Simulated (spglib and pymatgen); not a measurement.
Space group I2₁3 (No. 199); a = b = c = 9.9747 Å, α = β = γ = 90.00°

| atom | site | symmetry | x | y | z |
|---|---|---|---|---|---|
| La | 12b | 2.. | 0.0000 | 0.2500 | 0.4399 |
| La | 8a | .3. | 0.1056 | 0.1056 | 0.1056 |
| Al | 8a | .3. | 0.2933 | 0.2933 | 0.2933 |
| Ru | 12b | 2.. | 0.1328 | 0.5000 | 0.2500 |

Problem. Expand the sites to the full conventional cell.

Solution. 40 atoms, in fractional coordinates:

```json
[
 {"atom": "La", "x": "0.0000", "y": "0.2500", "z": "0.4399"},
 {"atom": "La", "x": "0.0000", "y": "0.7500", "z": "0.0601"},
 {"atom": "La", "x": "0.0601", "y": "0.0000", "z": "0.7500"},
 {"atom": "La", "x": "0.2500", "y": "0.4399", "z": "0.0000"},
 {"atom": "La", "x": "0.2500", "y": "0.5601", "z": "0.5000"},
 {"atom": "La", "x": "0.4399", "y": "0.0000", "z": "0.2500"},
 {"atom": "La", "x": "0.5000", "y": "0.2500", "z": "0.5601"},
 {"atom": "La", "x": "0.5000", "y": "0.7500", "z": "0.9399"},
 {"atom": "La", "x": "0.5601", "y": "0.5000", "z": "0.2500"},
 {"atom": "La", "x": "0.7500", "y": "0.0601", "z": "0.0000"},
 {"atom": "La", "x": "0.7500", "y": "0.9399", "z": "0.5000"},
 {"atom": "La", "x": "0.9399", "y": "0.5000", "z": "0.7500"},
 {"atom": "La", "x": "0.1056", "y": "0.1056", "z": "0.1056"},
 {"atom": "La", "x": "0.1056", "y": "0.8944", "z": "0.3944"},
 {"atom": "La", "x": "0.3944", "y": "0.1056", "z": "0.8944"},
 {"atom": "La", "x": "0.3944", "y": "0.8944", "z": "0.6056"},
 {"atom": "La", "x": "0.6056", "y": "0.3944", "z": "0.8944"},
 {"atom": "La", "x": "0.6056", "y": "0.6056", "z": "0.6056"},
 {"atom": "La", "x": "0.8944", "y": "0.3944", "z": "0.1056"},
 {"atom": "La", "x": "0.8944", "y": "0.6056", "z": "0.3944"},
 {"atom": "Al", "x": "0.2067", "y": "0.2933", "z": "0.7067"},
 {"atom": "Al", "x": "0.2067", "y": "0.7067", "z": "0.7933"},
 {"atom": "Al", "x": "0.2933", "y": "0.2933", "z": "0.2933"},
 {"atom": "Al", "x": "0.2933", "y": "0.7067", "z": "0.2067"},
 {"atom": "Al", "x": "0.7067", "y": "0.2067", "z": "0.2933"},
 {"atom": "Al", "x": "0.7067", "y": "0.7933", "z": "0.2067"},
 {"atom": "Al", "x": "0.7933", "y": "0.2067", "z": "0.7067"},
 {"atom": "Al", "x": "0.7933", "y": "0.7933", "z": "0.7933"},
 {"atom": "Ru", "x": "0.0000", "y": "0.2500", "z": "0.8672"},
 {"atom": "Ru", "x": "0.0000", "y": "0.7500", "z": "0.6328"},
 {"atom": "Ru", "x": "0.1328", "y": "0.5000", "z": "0.2500"},
 {"atom": "Ru", "x": "0.2500", "y": "0.1328", "z": "0.5000"},
 {"atom": "Ru", "x": "0.2500", "y": "0.8672", "z": "0.0000"},
 {"atom": "Ru", "x": "0.3672", "y": "0.5000", "z": "0.7500"},
 {"atom": "Ru", "x": "0.5000", "y": "0.2500", "z": "0.1328"},
 {"atom": "Ru", "x": "0.5000", "y": "0.7500", "z": "0.3672"},
 {"atom": "Ru", "x": "0.6328", "y": "0.0000", "z": "0.7500"},
 {"atom": "Ru", "x": "0.7500", "y": "0.3672", "z": "0.5000"},
 {"atom": "Ru", "x": "0.7500", "y": "0.6328", "z": "0.0000"},
 {"atom": "Ru", "x": "0.8672", "y": "0.0000", "z": "0.2500"}
]
```

The structure is the DFT-relaxed one (GGA, GGA+U or r2SCAN) of Materials Project entry mp-1185199. Analysis: spglib and pymatgen, 0.01 Å.
